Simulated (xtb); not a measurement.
C2H6As, doublet, from a rough starting geometry; GFN2-xTB run with xtb 6.7.1.

xtb was given this input:
```
$ xtb mol.xyz --gfn 2 --uhf 1 --opt vtight --json

# file mol.xyz
9

C      1.47547359    -0.06892831     0.02506094
As     0.03552269     0.35790674    -1.32278856
C     -1.45361459     0.12097708    -0.10023911
H      1.41705653    -1.10807657     0.22503260
H      2.44111174     0.19049011    -0.39652974
H      1.33986878     0.54184636     0.87727335
H     -1.37008396    -0.85502159     0.44850438
H     -2.44354271     0.10069967    -0.57337934
H     -1.43481744     0.92565630     0.67990325
```

It wrote (shortened):

```
   ID    Z sym.   atoms
    1    6 C      1, 3
    2   33 As     2
    3    1 H      4-9

           -------------------------------------------------
          |                Calculation Setup                |
           -------------------------------------------------

           -------------------------------------------------
          |                 G F N 2 - x T B                 |
           -------------------------------------------------

          ...................................................
          :                      SETUP                      :
          :.................................................:
          :  # basis functions                  24          :
          :  # atomic orbitals                  23          :
          :  # shells                           13          :
          :  # electrons                        19          :
          :  max. iterations                   250          :
          :  Hamiltonian                  GFN2-xTB          :
          :  restarted?                      false          :
          :  GBSA solvation                  false          :
          :  PC potential                    false          :
          :  electronic temp.          300.0000000     K    :
          :  accuracy                    1.0000000          :
          :  -> integral cutoff          0.2500000E+02      :
          :  -> integral neglect         0.1000000E-07      :
          :  -> SCF convergence          0.1000000E-05 Eh   :
          :  -> wf. convergence          0.1000000E-03 e    :
          :  Broyden damping             0.4000000          :
          :  net charge                          0          :
          :  unpaired electrons                  1          :
          ...................................................

 iter      E             dE          RMSdq      gap      omega  full diag
   1     -9.7385600 -0.973856E+01  0.546E+00    4.89       0.0  T
   2     -9.7536572 -0.150972E-01  0.319E+00    4.57       1.0  T
   3     -9.7587456 -0.508842E-02  0.173E+00    4.74       1.0  T
   4     -9.7589263 -0.180695E-03  0.355E-01    4.82       1.0  T
   5     -9.7590063 -0.800638E-04  0.529E-01    4.75       1.0  T
   6     -9.7592073 -0.200968E-03  0.130E-01    4.78       1.0  T
   7     -9.7592088 -0.148724E-05  0.664E-03    4.78       5.0  T
   8     -9.7592088 -0.320893E-08  0.284E-03    4.78      11.7  T
   9     -9.7592088  0.133329E-07  0.294E-03    4.78      11.3  T
  10     -9.7592088 -0.166005E-07  0.354E-04    4.78      94.1  T
  11     -9.7592088 -0.180371E-10  0.451E-05    4.78     739.4  T

   *** convergence criteria satisfied after 11 iterations ***

         :::::::::::::::::::::::::::::::::::::::::::::::::::::
         ::                     SUMMARY                     ::
         :::::::::::::::::::::::::::::::::::::::::::::::::::::
         :: total energy              -9.645224549725 Eh    ::
         :: gradient norm              0.058717136257 Eh/a0 ::
         :: HOMO-LUMO gap              4.777471938602 eV    ::
         ::.................................................::
         :: SCC energy                -9.759207966744 Eh    ::
         :: -> isotropic ES            0.002419481289 Eh    ::
         :: -> anisotropic ES          0.001219628585 Eh    ::
         :: -> anisotropic XC          0.004757828487 Eh    ::
         :: -> dispersion             -0.004047264972 Eh    ::
         :: repulsion energy           0.113983417019 Eh    ::
         :: add. restraining           0.000000000000 Eh    ::
         :: total charge              -0.000000000000 e     ::
         :::::::::::::::::::::::::::::::::::::::::::::::::::::

      -----------------------------------------------------------
     |                   =====================                   |
     |                        A N C O P T                        |
     |                   =====================                   |
[...]
 * total energy  :    -9.6494178 Eh     change       -0.9868902E-05 Eh
 * total energy  :    -9.6494252 Eh     change       -0.7411254E-05 Eh
 * total energy  :    -9.6494306 Eh     change       -0.5401981E-05 Eh
 * total energy  :    -9.6494345 Eh     change       -0.3874371E-05 Eh
 * total energy  :    -9.6494374 Eh     change       -0.2880205E-05 Eh
 * total energy  :    -9.6494394 Eh     change       -0.1985847E-05 Eh
 * total energy  :    -9.6494406 Eh     change       -0.1283994E-05 Eh
 * total energy  :    -9.6494415 Eh     change       -0.8312123E-06 Eh
 * total energy  :    -9.6494419 Eh     change       -0.4527829E-06 Eh
 * total energy  :    -9.6494422 Eh     change       -0.2532698E-06 Eh
 * total energy  :    -9.6494424 Eh     change       -0.1830946E-06 Eh
 * total energy  :    -9.6494424 Eh     change       -0.6481865E-07 Eh
   *** GEOMETRY OPTIMIZATION CONVERGED AFTER 21 ITERATIONS ***
         :: total energy              -9.649442429860 Eh    ::
[...]
         7        2.0000           -0.4617364             -12.5645
         8        2.0000           -0.4135003             -11.2519
         9        2.0000           -0.3895557             -10.6003
        10        1.0000           -0.2988185              -8.1313 (HOMO)
        11                         -0.1210122              -3.2929 (LUMO)
        12                         -0.0680102              -1.8507
        13                          0.0684372               1.8623
        14                          0.0902329               2.4554
        15                          0.1186938               3.2298
        16                          0.1708968               4.6503
        17                          0.1938525               5.2750
        18                          0.2111097               5.7446
        19                          0.2153962               5.8612
        20                          0.2238646               6.0917
        21                          0.2936842               7.9916
       ...                                ...                  ...
        23                          0.7162809              19.4910
      -------------------------------------------------------------
                  HL-Gap            0.1778063 Eh            4.8384 eV
             Fermi-level           -0.2770512 Eh           -7.5389 eV

     #   Z          covCN         q      C6AA      α(0)
     1   6 C        3.692    -0.140    23.387     6.920
     2  33 As       1.840     0.085   229.620    28.425
     3   6 C        3.692    -0.140    23.387     6.920
     4   1 H        0.925     0.034     2.534     2.489
     5   1 H        0.925     0.030     2.589     2.516
     6   1 H        0.925     0.034     2.534     2.489
     7   1 H        0.925     0.034     2.533     2.489
     8   1 H        0.925     0.030     2.589     2.516
     9   1 H        0.925     0.034     2.534     2.489

 Mol. C6AA /au·bohr⁶  :       1169.838144
 Mol. C8AA /au·bohr⁸  :      47088.079198
 Mol. α(0) /au        :         57.254191

Wiberg/Mayer (AO) data.
largest (>0.10) Wiberg bond orders for each atom

 ---------------------------------------------------------------------------
     #   Z sym  total        # sym  WBO       # sym  WBO       # sym  WBO
 ---------------------------------------------------------------------------
     1   6 C    3.982 --     2 As   1.058     5 H    0.977     6 H    0.966
                             4 H    0.966
     2  33 As   2.269 --     3 C    1.058     1 C    1.058
     3   6 C    3.982 --     2 As   1.058     8 H    0.977     9 H    0.966
                             7 H    0.966
     4   1 H    0.999 --     1 C    0.966
     5   1 H    0.999 --     1 C    0.977
     6   1 H    0.999 --     1 C    0.966
     7   1 H    0.999 --     3 C    0.966
     8   1 H    0.999 --     3 C    0.977
     9   1 H    0.999 --     3 C    0.966
 ---------------------------------------------------------------------------

Topologies differ in total number of bonds
Writing topology from bond orders to xtbtopo.mol

molecular dipole:
                 x           y           z       tot (Debye)
 q only:        0.003       0.025      -0.102
   full:       -0.021      -0.158       0.642       1.681
molecular quadrupole (traceless):
                xx          xy          yy          xz          yz          zz
 q only:       -0.511       0.026      -0.026      -0.028      -0.153       0.537
  q+dip:        1.781      -0.054       1.104       0.145       1.081      -2.885
   full:        2.217      -0.070       1.278       0.176       1.286      -3.494

optimized geometry written to: xtbopt.xyz

           -------------------------------------------------
          | TOTAL ENERGY               -9.649442429860 Eh   |
          | GRADIENT NORM               0.000045870750 Eh/α |
          | HOMO-LUMO GAP               4.838355202624 eV   |
           -------------------------------------------------

normal termination of xtb
```
